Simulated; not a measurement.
**Functionals side by side, with their cost (level): PbIF (P1, 6 atoms in the cell)**

```
PbIF
1.0
    4.23585     0.00000     0.00000
    0.00000     4.23585     0.00000
    0.00000     0.00000     9.45970
Pb I F
2 2 2
Direct
  0.00808   0.49562   0.85030
  0.49757   0.98755   0.15718
  0.48344   0.02533   0.67601
  0.00513   0.50797   0.32565
  0.00505   0.99704   0.99811
  0.50074   0.48650   0.99276
```

Program: an electronic-structure code, default PAW files made with PBE; each row names its functional.

Base settings: basis.ecutwfc = 420 eV; kpoints.mp_grid.grid = 3 3 2; hamiltonian.xc = hse06; hamiltonian.pseudopotentials = {kind: paw} (the program's default PAW files); scf.occupations.method = fixed.

Differences are taken from HSE06, a reference of convenience: it is no measurement, and no ranking of the functionals follows.

Core times come from one kind of shared machine and are given to one figure; runs under 30 s give none.

The starting cell comes from a database of computed structures (which also holds hypothetical and non-ambient phases and stackings), without a prior relaxation at this level. Its atoms were displaced at random from the sites of space group no. 129. Spin-orbit coupling is off. The program's pressure includes its estimate of the finite-basis (Pulay) stress.

```csv
level,gap on the mesh less reference (eV),pressure less reference (GPa),largest difference in the force on any atom (eV/Å),core time / reference (rough)
PBEsol,-0.946,-1.51,0.089,–
PBE0,0.680,-0.08,0.016,1
HSE06,0.000,0.00,0.000,1
```

PBEsol ran in under 30 s, against roughly 200 s for HSE06.

Keys are those of the program.
